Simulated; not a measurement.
Input for the program: R-CCSD(T)/cc-pV(T+d)Z on CH6FNSi (SMILES C[SiH](N)F). Files ending in .json are basis or fitting sets from the Basis Set Exchange.

Input for the program:
```yaml
crystal:
  periodic: [false, false, false]
  atoms:
    - {symbol: C, position_ang: [1.38117566, -0.18182966, 0.13010827]}
    - {symbol: Si, position_ang: [-0.28531182, 0.59510633, -0.12807981]}
    - {symbol: N, position_ang: [-1.51397181, -0.54313488, 0.19098620]}
    - {symbol: F, position_ang: [-0.30871372, 1.15132038, -1.64529935]}
    - {symbol: H, position_ang: [1.49552758, -1.07395963, -0.49069540]}
    - {symbol: H, position_ang: [2.17871094, 0.51256260, -0.13986900]}
    - {symbol: H, position_ang: [1.51691543, -0.47437548, 1.17267848]}
    - {symbol: H, position_ang: [-0.54405658, 1.77639672, 0.71888076]}
    - {symbol: H, position_ang: [-1.44617217, -1.49904522, -0.12067418]}
    - {symbol: H, position_ang: [-2.47410348, -0.26304117, 0.31196403]}
basis:
  gaussian:
    orbitals: cc-pV_T+d_Z.json
magnetization: {spin_polarized: false}
correlation: {method: ccsd_t, electrons: outside_noble_gas}
scf: {lower_state_search: off}
```

The head of its log:

```
WARN dft: RAYON_NUM_THREADS=1 ignored (pool sized by the plan → 1); use --threads N
Functional definition: HF
these checks for a lower state are left out or cut short: stability, starts, cluster_reference, orbital_swaps, neighbouring_geometries, increment
integrals: 0.98 GiB planned
1223 factors; integrals over basis functions are off by at most 1.1e-3 eV
mean field: 0.62 GiB planned
mean field evaluation 1: about -13177.1129 eV, gradient 4.4e1 eV
mean field evaluation 2: about -13177.2442 eV, gradient 4.4e1 eV
mean field evaluation 4: about -13181.0524 eV, gradient 3.3e0 eV
mean field evaluation 8: about -13181.0951 eV, gradient 2.0e-1 eV
mean field -13181.09520065 eV, -484.3963141568 hartree, gradient 1.1e-6 eV, S^2 0.000000; 0 other end points of the search recorded, 0 dependent functions left out
8 core orbitals not correlated
reference -13181.09520065 eV, -484.3963141568 hartree; 13, 13 occupied and 192, 192 virtual orbitals, 1223 factors
```

Problem. What total energy does the run end on?

Solution. -485.2256 hartree (reference determinant -484.3963, T1 diagnostic 0.010).
